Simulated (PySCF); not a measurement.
Gas-phase reaction: 2 H₂O + C₄H₈ (isobutene) → 2 C₂H₅OH

Method: PySCF energies (xtb for GFN2) plus ideal-gas RRHO corrections (1 bar). The comparison is the NASA 1993 polynomial table, which mixes measured and estimated data. S°(298 K) at PBE0/def2-TZVP differs from the NASA 1993 table for C₂H₅OH (-11 J/mol/K); whether the harmonic model or the table's entry is off was not settled. † marks an energy on the PBE0/def2-TZVP geometry and frequencies; other levels use their own. MP2 and CCSD(T) freeze the core. 6-31G* has spherical d functions here. All species are closed-shell singlets. No R ln 2 is added for the mirror-image form of C₂H₅OH. MP2 isn't extrapolated to the basis-set limit; its ΔH°(298 K) is 0.9 kJ in def2-SVP and 31.2 kJ in def2-TZVPP. CCSD(T) isn't extrapolated to the basis-set limit. The harmonic model lacks anharmonicity and excited electronic states, which grow with temperature; levels with a mode under 35 cm⁻¹ are left out. Internal rotation in C₄H₈ (isobutene), C₂H₅OH is treated as a harmonic vibration of one conformer, which makes the entropy rough.

log10 K (1 bar standard state):

```csv
T (K),table,CCSD(T)/def2-SVP†,GFN2-xTB,HF/6-31G*,M06-2X/def2-TZVP†,MP2/def2-SVP†
600,-8.6,-6.6,-0.8,-4.0,-7.0,-6.9
800,-8.0,-6.8,-2.5,-4.8,-7.0,-7.0
1200,-7.4,-6.9,-4.1,-5.6,-7.1,-7.0
1400,-7.2,-6.9,-4.6,-5.8,-7.0,-7.0
2500,-6.6,-6.7,-5.6,-6.2,-6.8,-6.8
```
Ten kJ in ΔG° is worth 0.87 decades in K at 600 K and 0.21 at 2500 K.
